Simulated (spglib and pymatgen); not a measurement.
A powder of Mg₂Ni₃P is trigonal.

Simulated powder pattern, Fe Kα, λ = 1.93735 Å (kinematic, ideal powder, no thermal factors, no anomalous dispersion; the 18 strongest lines at most, above 1 %, up to 2θ = 90°):

| 2θ (°) | I/Imax (%) |
|---|---|
| 28.26 | 55 |
| 31.32 | 61 |
| 33.67 | 11 |
| 46.29 | 1.1 |
| 50.36 | 23 |
| 55.12 | 96 |
| 56.96 | 75 |
| 58.45 | 100 |
| 60.52 | 30 |
| 65.35 | 24 |
| 70.80 | 33 |
| 74.76 | 6.5 |
| 77.63 | 2.2 |
| 79.45 | 13 |
| 83.80 | 1.6 |
| 84.06 | 2.4 |
| 88.86 | 9.3 |

**Question.** Index the lines and give the lattice centring and cell parameters.

**Answer.** Centring R, a = 4.929 Å, b = 4.929 Å, c = 10.765 Å, α = 90.00°, β = 90.00°, γ = 120.00°. Lines: 28.26° (1 0 -1 1), 31.32° (0003), 33.67° (0 1 -1 2), 46.29° (1 1 -2 0), 50.36° (1 0 -1 4), 55.12° (0 2 -2 1), 56.96° (1 1 -2 3), 58.45° (2 0 -2 2), 60.52° (0 1 -1 5), 65.35° (0006), 70.80° (0 2 -2 4), 74.76° (2 1 -3 1), 77.63° (1 2 -3 2), 79.45° (2 0 -2 5), 83.80° (1 1 -2 6), 84.06° (1 0 -1 7), 88.86° (2 1 -3 4). The structure behind the pattern has space group R-3m, hexagonal axes (No. 166); the lines alone need not fix it.

Structure: Materials Project mp-8969, relaxed with DFT. Analysis: spglib and pymatgen, 0.01 Å.
